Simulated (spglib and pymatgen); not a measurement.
ErAl₄Ni: one structure

The cell below is in an arbitrary setting: basis, origin, orientation and order of atoms are not standard.

```
CELL_PARAMETERS angstrom
      0.00000     0.00000     6.54649
      2.01416    -7.60990     6.54649
      0.00000    15.21979     0.00000
ATOMIC_POSITIONS crystal
  Al 0.73458 0.36088 0.98080
  Al 0.12882 0.36088 0.98080
  Al 0.68170 0.36088 0.79225
  Al 0.93170 0.36088 0.36815
  Al 0.23458 0.36088 0.60370
  Al 0.43170 0.36088 0.21635
  Al 0.62882 0.36088 0.60370
  Al 0.18170 0.36088 0.79225
  Er 0.43170 0.36088 0.41110
  Er 0.93170 0.36088 0.17340
  Ni 0.93170 0.36088 0.51864
  Ni 0.43170 0.36088 0.06586
```

Q: Reduce this cell to its standard setting and name the space group.

A: Orthorhombic, point group mmm, Pearson symbol oS24; the primitive cell holds 12 atoms. Sites, in one of the equivalent choices of origin:

Space group Cmcm (No. 63); a = 4.0283 Å, b = 15.2198 Å, c = 6.5465 Å, α = β = γ = 90.00°

```tsv
atom	site	symmetry	x	y	z
Er	4c	m2m	0.0000	0.1189	0.2500
Al	4b	2/m..	0.0000	0.5000	0.0000
Al	4c	m2m	0.0000	0.0759	0.7500
Al	8f	m..	0.0000	0.3115	0.0529
Ni	4c	m2m	0.0000	0.2264	0.7500
```

Coordinates from mp-31183 of the Materials Project (computed, not measured). Analysis: spglib and pymatgen, 0.01 Å.
